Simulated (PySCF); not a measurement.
Gas-phase reaction: GeH₄ + 2 Cl ⇌ GeH₂Cl₂ + 2 H

Method: PySCF energies plus ideal-gas RRHO corrections (1 bar). † marks an energy on the PBE0/def2-TZVP geometry and frequencies; other levels use their own. CCSD(T) freezes the core. 6-31G* has spherical d functions here. Open shells (unrestricted): Cl (multiplicity 2), H (multiplicity 2); the rest are closed-shell singlets. Spin-orbit splitting is ignored; it lowers the true energy and changes the entropy of Cl. B3LYP is the form with VWN-RPA correlation. Ge: all electrons, no relativistic terms. CCSD(T) isn't extrapolated to the basis-set limit.

```
level                ΔH°(298 K), kJ
-------------------  --------------
B3LYP/6-31G*                    -62
CCSD(T)/def2-TZVPP†             ___
HF/6-31G*                       -37
M06-2X/def2-TZVP†              -140
PBE/def2-SVP                   -133
PBE/def2-TZVP†                  ___
PBE0/def2-TZVP                  ___
ωB97M-V/def2-TZVP†              ___
```

Question: Fill in the missing entries.

Answer: 
- CCSD(T)/def2-TZVPP†, ΔH°(298 K), kJ: -89
- PBE/def2-TZVP†, ΔH°(298 K), kJ: -137
- PBE0/def2-TZVP, ΔH°(298 K), kJ: -125
- ωB97M-V/def2-TZVP†, ΔH°(298 K), kJ: -118
